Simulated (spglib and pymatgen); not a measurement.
Simulated powder pattern, Co Kα, λ = 1.79026 Å (kinematic, ideal powder, no thermal factors, no anomalous dispersion; the 14 strongest lines at most, above 1 %, up to 2θ = 90°):

```
2θ (°)  I/Imax (%)
------  ----------
21.79           15
35.96          100
42.44          8.6
44.43          2.4
51.77           29
56.81          3.8
64.64           39
69.09          3.3
76.25           18
80.43          3.4
87.30           19
```

**Question.** To which candidate does the pattern belong?
A. Ba2TaFeO6, Fm-3m (No. 225), a = b = c = 8.2022 Å, α = β = γ = 90.00°
B. Ba2FeWO6, I4/mmm (No. 139), a = b = 5.9227 Å, c = 8.1268 Å, α = β = γ = 90.00°
C. BaYFe2O5, Pmma (No. 51), a = 7.9488 Å, b = 3.9709 Å, c = 7.7035 Å, α = β = γ = 90.00°
D. BaYFe2O5, P4/mmm (No. 123), a = b = 3.9835 Å, c = 7.6111 Å, α = β = γ = 90.00°

**Answer.** A, Ba2TaFeO6, Fm-3m (No. 225), a = b = c = 8.2022 Å, α = β = γ = 90.00°

Other candidates: BaYFe2O5, DFT-relaxed, Materials Project mp-20946; BaYFe2O5, DFT-relaxed, Materials Project mp-542205; Ba2FeWO6, DFT-relaxed, Materials Project mp-18845.

Structure: Materials Project mp-1205671, relaxed with DFT. Analysis: spglib and pymatgen, 0.01 Å.
